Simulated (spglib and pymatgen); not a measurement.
Space group Pnma (No. 62); a = 9.3316 Å, b = 4.0626 Å, c = 15.2053 Å, α = 90.00°, β = 90.00°, γ = 90.00°

| atom | site | symmetry | x | y | z |
|---|---|---|---|---|---|
| K | 4c | .m. | 0.0673 | 0.7500 | 0.3233 |
| Mn | 4c | .m. | 0.1654 | 0.2500 | 0.0533 |
| Br | 4c | .m. | 0.2837 | 0.2500 | 0.2062 |
| Br | 4c | .m. | 0.1711 | 0.2500 | 0.4911 |
| Br | 4c | .m. | 0.0205 | 0.2500 | 0.8985 |

Task: With the formal charges K +1, Mn +2, Br -1, give the electrostatic site potentials and the Ewald energy per formula unit.

Result: Ewald energy -32.56 eV per KMnBr3 (-3142 kJ/mol). Potentials: K (4c) -8.35 V, Mn (4c) -15.01 V, Br (4c at 0.284, 0.250, 0.206) 7.74 V, Br (4c at 0.171, 0.250, 0.491) 8.90 V, Br (4c at 0.020, 0.250, 0.898) 10.12 V (zero of potential: the cell average). This is the point-charge term alone, without repulsion, polarisation or covalency.

Coordinates from mp-29636 of the Materials Project (computed, not measured). (spglib and pymatgen; tolerance 0.01 Å.)
